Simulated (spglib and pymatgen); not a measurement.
Ba₃NiRu₂O₉: one structure

Ba$_{3}$NiRu$_{2}$O$_{9}$: hexagonal, a = 5.7674 Å, b = 5.7674 Å, c = 14.1454 Å, α = 90.00°, β = 90.00°, γ = 120.00°.

**Question.** Give the spacings of the planes (3 -1 1) and (-2 3 2) and the angle between them.

**Answer.** d(3 -1 1) = 1.871 Å, d(-2 3 2) = 1.824 Å, angle between normals 116.4°; both lie in the zone [-5 -8 7].

**Question.** Give the spacings of the planes (323) and (101) and the angle between them.

**Answer.** d(323) = 1.113 Å, d(101) = 4.710 Å, angle between normals 23.2°; both lie in the zone [1 0 -1].

**Question.** Compute d for (122) and (3 -1 -1) and their interplanar angle.

**Answer.** d(122) = 1.824 Å, d(3 -1 -1) = 1.871 Å, angle between normals 63.6°; both lie in the zone [0 1 -1].

The structure is the DFT-relaxed one (GGA, GGA+U or r2SCAN) of Materials Project entry mp-22363. Analysis: spglib and pymatgen, 0.01 Å.
